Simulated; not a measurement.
# How well the gap of SrTlBr3 (cubic perovskite) (Pm-3m) can be computed

Wanted: the gap of SrTlBr3 (cubic perovskite) (Pm-3m) by functionals, hybrids and G0W0, carried to the basis limit, with what remains uncertain.

Method: density functionals, hybrids, G0W0, plane waves, PAW.

Report form: the programs' logs are mostly left out.

**1. Set-up**

It takes space group Pm-3m (No. 221, cubic). Conventional cell: a = 5.004 Å, b = 5.004 Å, c = 5.004 Å, α = 90.00°, β = 90.00°, γ = 90.00°. Nearest to Tl lie 12 Br at 3.54 Å. Nearest to Sr lie 6 Br at 2.50 Å. Nearest to Br lie 2 Sr at 2.50 Å. It derives from SrTlF3. Farther neighbours and most contacts between anions are not listed.

The start is a generated structure, not a measured one. Spin-orbit coupling is left out unless a step names it. The default PAW set here is soft_2. Its files were made with PBE.

**2. Relaxing the structure**

A relaxation at this level of theory: leftover forces would pass straight into the levels.

This step: DFT, PBE-D3(BJ), plane waves, PAW.

input.yaml reads:

```yaml
crystal:
  lattice:
    - [5.0038754598, 0.0, 0.0]
    - [0.0, 5.0038754598, 0.0]
    - [0.0, 0.0, 5.0038754598]
  atoms:
    - { symbol: Tl, position: [0.0, 0.0, 0.0] }
    - { symbol: Sr, position: [0.5, 0.5, 0.5] }
    - { symbol: Br, position: [0.5, 0.5, 0.0] }
    - { symbol: Br, position: [0.5, 0.0, 0.5] }
    - { symbol: Br, position: [0.0, 0.5, 0.5] }
kpoints:
  mp_grid: { grid: [4, 4, 4] }
hamiltonian:
  xc: pbe
  dispersion: d3bj
scf:
  occupations: { method: fermi_dirac, width: 0.02 }
relax:
  f_tol: 0.01
  max_steps: 100
  cell: {}
```

Launch:

```
$ dft run input.yaml --threads 4 --pin off --max-ram 17510MiB --backend cpu --events-out ev --progress --plain --runs-dir out
```

The job ended after 5.9 s (4 threads of Arm Neoverse V2, shared host; peak memory 0.5 GiB).

Step by step:

```
step  energy less that of the first step (eV)  largest force component (eV/Å)  pressure (GPa)  volume (Å³)
   1                                   0.0000                          0.0000           28.82       125.29
   2                                  -2.5562                          0.0000           16.33       144.52
   3                                  -4.0001                          0.0000            7.92       165.63
   4                                  -4.5471                          0.0000            1.11       188.59
   5                                  -4.5673                          0.0000            0.41       192.96
   6                                  -4.5705                          0.0000            0.00       195.66
  7*                                  -4.6303                          0.0000            0.59       195.66
   8                                  -4.6394                          0.0000            0.11       200.01
   9                                  -4.6397                          0.0000            0.00       201.05
 10*                                  -4.6401                          0.0000            0.00       201.05
```

Relaxation steps marked * repeat the geometry before them on a plane-wave basis chosen anew for their cell, so energy and pressure can jump there.

The run keeps the 48 symmetry operations that it works with, so distortions that break them were not tested.

```csv
cell as run,before,after,change
a (Å),5.004,5.858,+17.1 %
b (Å),5.004,5.858,+17.1 %
c (Å),5.004,5.858,+17.1 %
volume (Å³/atom),25.06,40.21,+60.5 %
```

**3. PBE bands**

Levels along a band path, at the cheap level, show where the edges lie and whether the meshes to come will hold them.

This step: DFT, PBE, plane waves, PAW.

input.yaml reads:

```yaml
crystal:
  lattice:
    - [5.8582312201, 0.0, 0.0]
    - [0.0, 5.8582312201, 0.0]
    - [0.0, 0.0, 5.8582312201]
  atoms:
    - { symbol: Tl, position: [0.0, 0.0, 0.0] }
    - { symbol: Sr, position: [0.5, 0.5, 0.5] }
    - { symbol: Br, position: [0.5, 0.5, 0.0] }
    - { symbol: Br, position: [0.5, 0.0, 0.5] }
    - { symbol: Br, position: [0.0, 0.5, 0.5] }
kpoints:
  mp_grid: { grid: [4, 4, 4] }
  band_path:
    path:
      - [[0.0, 0.0, 0.0], [0.0, 0.5, 0.0], [0.5, 0.5, 0.0], [0.0, 0.0, 0.0], [0.5, 0.5, 0.5], [0.0, 0.5, 0.0]]
      - [[0.5, 0.5, 0.5], [0.5, 0.5, 0.0]]
    npoints: 10
hamiltonian:
  xc: pbe
scf:
  occupations: { method: fermi_dirac, width: 0.02 }
  n_extra_bands: 5
output:
  eigenvalues: true
  forces: true
  stress: true
  write_density: true
  write_potential: true
  elf: true
  volumetric_format: npy
```

It took 2.4 s on 4 threads; peak memory 0.51 GiB; 9 s of CPU time.

Numbers from this step:

* pressure: 1.056 GPa
* filled bands: 22
* gap: 3.180 eV
* valence top at: R
* conduction bottom at: X
* least direct gap: 3.499 eV

The gap is indirect, with the least direct gap 0.32 eV higher.

The electronic bands at the labelled points (eV, zero at the top of the highest nominally filled band):

```
    point  band 19  band 20  band 21  band 22  band 23  band 24  band 25  band 26
        Γ    -0.49    -0.28    -0.28    -0.28     4.62     4.62     4.62     5.33
  halfway    -0.57    -0.54    -0.32    -0.32     3.74     4.38     4.38     5.38
        X    -0.60    -0.59    -0.32    -0.32     3.18     4.20     4.20     5.44
  halfway    -0.73    -0.66    -0.49    -0.22     3.55     3.99     4.05     5.97
        M    -0.83    -0.79    -0.79     0.00     3.80     3.93     3.93     6.69
  halfway    -0.65    -0.55    -0.45    -0.30     3.63     4.17     4.20     5.95
        Γ    -0.49    -0.28    -0.28    -0.28     4.62     4.62     4.62     5.33
  halfway    -0.89    -0.33    -0.33    -0.26     3.47     4.29     4.29     6.33
        R    -1.40     0.00     0.00     0.00     4.49     4.49     4.49     7.06
  halfway    -1.09    -0.30    -0.30    -0.17     3.81     3.83     4.37     6.35
        X    -0.60    -0.59    -0.32    -0.32     3.18     4.20     4.20     5.44
jump to R    -1.40     0.00     0.00     0.00     4.49     4.49     4.49     7.06
  halfway    -1.18    -0.23    -0.23     0.00     4.14     4.16     4.16     6.95
        M    -0.83    -0.79    -0.79     0.00     3.80     3.93     3.93     6.69
```

ELF in the ac plane at fractional y = 0.500, with atoms of Sr and Br within 0.2 Å of it. It is the smooth field of the valence electrons, not physical close to the nuclei.

Values, 16 rows by 16 columns, each cell a mean:
```
0.00 0.01 0.06 0.35 0.70 0.85 0.78 0.23 0.08 0.51 0.86 0.80 0.56 0.18 0.02 0.01
0.03 0.02 0.03 0.18 0.55 0.80 0.86 0.78 0.71 0.84 0.85 0.71 0.37 0.07 0.02 0.02
0.22 0.13 0.04 0.06 0.26 0.60 0.77 0.82 0.83 0.80 0.71 0.45 0.13 0.03 0.07 0.18
0.59 0.49 0.25 0.07 0.07 0.19 0.31 0.37 0.38 0.35 0.27 0.12 0.05 0.13 0.37 0.56
0.81 0.77 0.62 0.28 0.05 0.04 0.13 0.25 0.28 0.20 0.08 0.03 0.12 0.45 0.71 0.80
0.85 0.86 0.81 0.53 0.11 0.17 0.57 0.77 0.80 0.71 0.38 0.08 0.27 0.71 0.85 0.86
0.35 0.70 0.86 0.64 0.17 0.42 0.83 0.76 0.67 0.83 0.71 0.20 0.35 0.80 0.84 0.51
0.01 0.35 0.84 0.67 0.20 0.55 0.83 0.37 0.09 0.67 0.80 0.28 0.38 0.83 0.71 0.08
0.08 0.51 0.86 0.66 0.19 0.50 0.84 0.58 0.37 0.76 0.77 0.25 0.37 0.82 0.78 0.23
0.71 0.84 0.84 0.59 0.14 0.29 0.76 0.84 0.83 0.83 0.57 0.13 0.31 0.77 0.86 0.78
0.86 0.83 0.73 0.41 0.08 0.07 0.29 0.50 0.55 0.42 0.17 0.04 0.19 0.60 0.80 0.85
0.72 0.65 0.43 0.14 0.04 0.08 0.14 0.19 0.20 0.17 0.11 0.05 0.07 0.26 0.55 0.70
0.40 0.28 0.11 0.04 0.14 0.41 0.59 0.66 0.67 0.64 0.53 0.28 0.07 0.06 0.18 0.35
0.08 0.04 0.02 0.11 0.43 0.73 0.84 0.86 0.84 0.86 0.81 0.62 0.25 0.04 0.03 0.06
0.01 0.01 0.04 0.28 0.65 0.83 0.84 0.51 0.35 0.70 0.86 0.77 0.49 0.13 0.02 0.01
0.00 0.01 0.08 0.40 0.72 0.86 0.71 0.08 0.01 0.35 0.85 0.81 0.59 0.22 0.03 0.00
```
Columns run along a (5.9 Å), rows up along c (5.9 Å). Atoms in or near the plane, at fractional coordinates: Sr at (0.50, 0.50), Br at (0.50, 0.00), Br at (0.00, 0.50).

Electrostatic potential energy in the ac plane at fractional y = 0.500, with atoms of Sr and Br within 0.2 Å of it. With pseudopotentials it is smooth inside the atoms' cores, unlike the true potential.

Values in eV, 16 rows by 16 columns, each cell a mean:
```
  8   8   8   8   7  -1 -36 -68 -72 -57 -16   4   8   8   8   8
  8   8   8   8   7   4 -10 -36 -43 -24  -1   6   8   8   8   8
  8   8   8   8   7   6   3  -2  -4   0   5   7   8   8   8   8
  8   8   8   8   7   6   4   3   2   3   5   6   7   8   8   8
  3   5   7   7   6   4   1  -2  -3  -1   2   5   6   7   6   4
-21  -9   2   5   4   0  -8 -22 -28 -15  -4   2   5   5  -1 -16
-64 -44  -9   3   2  -5 -31 -67 -73 -53 -15  -1   3   0 -24 -57
-74 -64 -21   1   1 -10 -54 -75 -75 -73 -28  -3   2  -4 -43 -72
-72 -57 -16   2   2  -8 -44 -75 -75 -67 -22  -2   3  -2 -36 -68
-43 -24  -2   4   3  -2 -16 -44 -54 -31  -8   1   4   3 -10 -36
 -3   1   5   6   5   2  -2  -8 -10  -5   0   4   6   6   4  -1
  6   7   7   7   7   5   3   2   1   2   4   6   7   7   7   7
  8   8   8   8   7   6   4   2   1   3   5   7   8   8   8   8
  8   8   8   8   7   5  -2 -16 -21  -9   2   7   8   8   8   8
  8   8   8   8   7   1 -24 -57 -64 -44  -9   5   8   8   8   8
  8   8   8   8   6  -3 -43 -72 -74 -64 -21   3   8   8   8   8
```
Columns run along a (5.9 Å; values clipped at the 3rd and 97th percentile), rows up along c (5.9 Å). Atoms in or near the plane, at fractional coordinates: Sr at (0.50, 0.50), Br at (0.50, 0.00), Br at (0.00, 0.50).

**4. PBE+SOC**

Spin-orbit coupling can split or shift the edges; a non-collinear run measures by how much.

This step: DFT, PBE with spin-orbit coupling, plane waves, PAW.

input.yaml, the sections that differ from step 3:

```yaml
kpoints:
  mp_grid: { grid: [4, 4, 4] }
  band_path:
    path: [[0.0, 0.0, 0.0], [0.0, 0.5, 0.0], [0.5, 0.5, 0.0], [0.5, 0.5, 0.5]]
    npoints: 1
scf:
  occupations: { method: fixed }
  n_extra_bands: 10
magnetization:
  noncollinear: true
  spin_orbit: true
output:
  eigenvalues: true
  forces: true
  stress: true
# crystal, hamiltonian: as in step 3
```

The job ended after 7.2 s (4 threads; peak memory 0.99 GiB; 28 s of CPU time).

Numbers from this step:

```
pressure             : 1.031 GPa
gap                  : 2.670 eV
valence top at       : R
conduction bottom at : X
least direct gap     : 2.917 eV
```

The gap stands −0.51 eV against PBE.

**5. r2SCAN**

r2SCAN sits between gradient functionals and hybrids in what it does to gaps, at little more than semilocal cost.

This step: DFT, r2SCAN, plane waves, PAW.

Changes to input.yaml since step 4:

```diff
@@ -17,9 +17,6 @@
 hamiltonian:
-  xc: pbe
+  xc: r2scan
 scf:
   occupations: { method: fixed }
-  n_extra_bands: 10
-magnetization:
-  noncollinear: true
-  spin_orbit: true
+  n_extra_bands: 5
 output:
@@ -28 +25,5 @@
   stress: true
+  write_density: true
+  write_potential: true
+  elf: true
+  volumetric_format: npy
```

Run time: 2.9 s. Hardware: 4 threads; peak memory 0.88 GiB.

Numbers from this step:

```yaml
pressure: 0.5011 GPa
gap: 3.634 eV
valence_top_at: R
conduction_bottom_at: X
least_direct_gap: 3.960 eV
```

The gap stands +0.45 eV against PBE.

**6. HSE06**

The screened hybrid is the usual rung above semilocal functionals: a quarter of exact exchange, cut off beyond a few ångström.

This step: DFT, HSE06, plane waves, PAW.

Changes to input.yaml since step 5:

```diff
@@ -17,3 +17,3 @@
 hamiltonian:
-  xc: r2scan
+  xc: hse06
 scf:
@@ -23,7 +23 @@
   eigenvalues: true
-  forces: true
-  stress: true
-  write_density: true
-  write_potential: true
-  elf: true
-  volumetric_format: npy
```

Wall time 40 s (4 threads); peak memory 3.6 GiB.

This step gave:

- gap: 4.241 eV
- valence top at: R
- conduction bottom at: X
- least direct gap: 4.586 eV

The gap stands +1.06 eV against PBE.

**7. G0W0, 2×2×2 mesh, 151 empty bands, screening to 48 eV**

G0W0 replaces the xc potential by the self-energy, built once from these orbitals. Only a window of levels is corrected, while the sums run over the empty bands that the input names.

This step: G0W0 on PBE, plane waves, PAW.

Changes to input.yaml since step 6:

```diff
@@ -12,12 +12,12 @@
 kpoints:
-  mp_grid: { grid: [4, 4, 4] }
-  band_path:
-    path: [[0.0, 0.0, 0.0], [0.0, 0.5, 0.0], [0.5, 0.5, 0.0], [0.5, 0.5, 0.5]]
-    npoints: 1
+  mp_grid: { grid: [2, 2, 2] }
 hamiltonian:
-  xc: hse06
+  xc: pbe
 scf:
   occupations: { method: fixed }
-  n_extra_bands: 5
-output:
-  eigenvalues: true
+gw:
+  n_empty_bands: 151
+  ecut_chi: 48
+  qp_bands: [v2, c2]
+  qp_kpoints: band_edges
+  screening: { model: contour_deformation }
```

Elapsed: 4.4 s, on 4 threads; peak memory 0.73 GiB.

This step gave:

```yaml
bands_summed: 173
rpa_eps_infinity_on_this_mesh_eigenvalues: 3.350, 3.350, 3.350
plane_waves_in_the_screening_matrix: 147
g0w0_gap_on_the_mesh: 4.828 eV
k_of_the_valence_top: -0.5, -0.5, -0.5
k_of_the_conduction_bottom: 0, 0, -0.5
starting_gap_on_the_mesh: 3.172 eV
least_direct_g0w0_gap_on_the_computed_points: 5.196 eV
```

The gap on the mesh goes from 3.17 eV to 4.83 eV, a correction of +1.66 eV. Between the two edge states, bare exchange in place of the xc potential would open the gap by 7.38 eV, and correlation takes back 5.72 eV.

**8. G0W0, 2×2×2 mesh, 600 empty bands, screening to 120 eV**

Another rung: the empty bands reach about as high as the screening cutoff, so the two stay in balance.

Changes to input.yaml since step 7:

```diff
@@ -18,4 +18,4 @@
 gw:
-  n_empty_bands: 151
-  ecut_chi: 48
+  n_empty_bands: 600
+  ecut_chi: 120.0
   qp_bands: [v2, c2]
```

Elapsed: 43 s, on 4 threads; peak memory 2.9 GiB.

Numbers from this step:

| Item | Value |
| --- | --- |
| bands summed | 622 |
| RPA ε∞ on this mesh (eigenvalues) | 3.330, 3.330, 3.330 |
| plane waves in the screening matrix | 619 |
| q-points in the mesh | 8 |
| G0W0 gap on the mesh | 5.052 eV |
| k of the valence top | -0.5, -0.5, -0.5 |
| k of the conduction bottom | 0, 0, -0.5 |
| starting gap on the mesh | 3.172 eV |
| Z at the valence top | 0.7598 |
| Z at the conduction bottom | 0.8163 |
| least direct G0W0 gap on the computed points | 5.416 eV |

Against the run with 2×2×2 mesh, 151 empty bands, screening to 48 eV, the gap moves by +0.22 eV.

Limits: finite bands, cutoff and mesh; no spin-orbit coupling; coarse k mesh. v1 is the top filled band, c1 the lowest empty one. The levels before and after the correction (eV, zero at the valence-band top of each column):

|  | conduction bottom | valence top |
| --- | --- | --- |
| Kohn-Sham | 3.17 | 0.00 |
| G0W0 | 5.05 | 0.00 |

```
                            level  occupation  energy (eV)
Kohn-Sham        (0 0 -0.5) v2-v1           2       -0.321
Kohn-Sham           (0 0 -0.5) c1           0        3.172
Kohn-Sham           (0 0 -0.5) c2           0        4.192
Kohn-Sham  (-0.5 -0.5 -0.5) v2-v1           2        0.000
Kohn-Sham  (-0.5 -0.5 -0.5) c1-c2           0        4.486
     G0W0        (0 0 -0.5) v2-v1           2       -0.364
     G0W0           (0 0 -0.5) c1           0        5.052
     G0W0           (0 0 -0.5) c2           0        6.239
     G0W0  (-0.5 -0.5 -0.5) v2-v1           2        0.000
     G0W0  (-0.5 -0.5 -0.5) c1-c2           0        6.562
```

How the two edges are built up, in eV (the quasiparticle level is the starting level plus Σx plus Σc less Vxc):

| run | edge | start | Σx | Σc | Vxc | Z | QP |
| --- | --- | --- | --- | --- | --- | --- | --- |
| 173 bands | valence top | 1.82 | -19.55 | 2.82 | -15.77 | 0.77 | 0.86 |
| 173 bands | conduction bottom | 5.00 | -4.84 | -2.91 | -8.44 | 0.82 | 5.69 |
| 622 bands | valence top | 1.82 | -19.55 | 2.40 | -15.77 | 0.76 | 0.44 |
| 622 bands | conduction bottom | 5.00 | -4.84 | -3.10 | -8.44 | 0.82 | 5.50 |

**9. The ladder**

Times are wall times on 4 threads of Arm Neoverse V2, shared host, good to a factor of about two. G0W0 rows are gaps on the mesh, lowered by the amount that the mesh misses the start's edges, a rough step that assumes the same correction there.

| level | gap (eV) | least direct gap (eV) | time |
| --- | --- | --- | --- |
| PBE | 3.18 | 3.50 | 2.4 s |
| PBE+SOC | 2.67 | 2.92 | 7.2 s |
| r2SCAN | 3.63 | 3.96 | 2.9 s |
| HSE06 | 4.24 | 4.59 | 40 s |
| G0W0@PBE (151 empty bands) | 4.83 | - | 4.4 s |
| G0W0@PBE (600 empty bands) | 5.05 | - | 43 s |

**10. Adding up the best estimate**

```
                                                                   term      eV  running total (eV)
                                             G0W0 on the mesh, top rung   5.052               5.052
to the limit, by a line in one over the bands through the two top rungs  +0.086               5.138
                                            spin-orbit change, from PBE  −0.510               4.628
```

**11. What came out**

| Quantity | Value |
| --- | --- |
| PBE gap | 3.18 eV, indirect |
| HSE06 | 4.24 eV |
| G0W0, top rung on the mesh | 5.05 eV |
| best estimate, G0W0@PBE with spin-orbit change | 4.63 eV |
| GW settings of the top rung | 2×2×2 mesh, 600 empty bands, screening to 120 eV |
| known limits | one-shot GW, static lattice; one k mesh, untested; coarse k mesh |

**Reading.** The best estimate for G0W0@PBE is 4.63 eV, indirect by PBE+SOC, against 2.67 eV at the start (both with spin-orbit coupling). The limit rests on the two highest rungs, unchecked by another pair. Among the functionals HSE06 comes nearest: −0.90 eV from the estimate without its spin-orbit term (5.14 eV). A spin-orbit term this large, taken from DFT and added afterwards, is rough: it also changes the screening and the orbitals that GW builds on. All runs took 1.8 min, 45 % of it in G0W0. The 2×2×2 mesh is coarse for this cell (its supercell is 12 Å along the shortest edge). The RPA ε∞ on it, from the PBE start, is 3.33; such meshes misread the long-range screening, most where the gap is narrow. This is the ideal cubic cell; many perovskites, halides above all, are cubic only on average, and local tilts or off-centring can widen the gap.

[Paths, hosts, dates, memory and timing lines, banners, echoed tables and standing remarks are left out of the program output.]

[Logs are printed without paths, hosts, clocks, repeated set-up lines and the standing remarks that a program may print on its own settings, such as how far it seeks lower states.]

[Runs of the session that timed out or met a known fault of the program may be left out.]

[Cells called generated may have been cut or substituted from an entry of the Crystallography Open Database or the Materials Project.]

[Hosts, paths, dates, database ids (printed as entryN), source tags and the programs' standing remarks are cut or masked in the printed files.]
